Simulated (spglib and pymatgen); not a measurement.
Total pair distribution g(r) of the ideal crystal, all pairs weighted alike, broadened by a Gaussian of σ = 0.08 Å:

(r (Å), g(r)): (2.2, 0.00); (2.3, 0.11); (2.4, 0.82); (2.5, 2.55); (2.6, 3.60); (2.7, 2.43); (2.8, 0.89); (2.9, 0.14); (3.0, 0.17); (3.1, 0.53); (3.2, 0.39); (3.3, 0.33); (3.4, 0.82); (3.5, 1.20); (3.6, 1.80); (3.7, 2.18); (3.8, 2.37); (3.9, 2.01); (4.0, 1.33); (4.1, 0.83); (4.2, 0.34); (4.3, 0.52); (4.4, 0.71); (4.5, 0.88); (4.6, 1.54); (4.7, 1.47); (4.8, 0.81); (4.9, 0.57); (5.0, 0.45); (5.1, 0.25); (5.2, 0.29); (5.3, 0.66); (5.4, 0.82); (5.5, 0.89); (5.6, 1.07); (5.7, 1.18); (5.8, 1.29); (5.9, 1.14); (6.0, 1.21)

Q: Which structure gives this pair distribution?
A. RbAg3S2, C2/m (No. 12), a = 16.2222 Å, b = 4.3441 Å, c = 8.9751 Å, α = γ = 90.00°, β = 114.74°
B. Rb2Ni3S4, Fmmm (No. 69), a = 5.8621 Å, b = 9.9371 Å, c = 13.7585 Å, α = β = γ = 90.00°
C. RbIn5S8, C2/m (No. 12), a = 19.1240 Å, b = 3.8885 Å, c = 9.3219 Å, α = γ = 90.00°, β = 102.65°
D. RbHS, P2₁/m (No. 11), a = 4.5846 Å, b = 5.1452 Å, c = 6.8999 Å, α = γ = 90.00°, β = 101.59°

A: C, RbIn5S8, C2/m (No. 12), a = 19.1240 Å, b = 3.8885 Å, c = 9.3219 Å, α = γ = 90.00°, β = 102.65°

Other candidates: Rb2Ni3S4, DFT-relaxed, Materials Project mp-1079718; RbHS, DFT-relaxed, Materials Project mp-696804; RbAg3S2, DFT-relaxed, Materials Project mp-1205335.

Coordinates from mp-20938 of the Materials Project (computed, not measured). By spglib and pymatgen, symprec 0.01 Å.
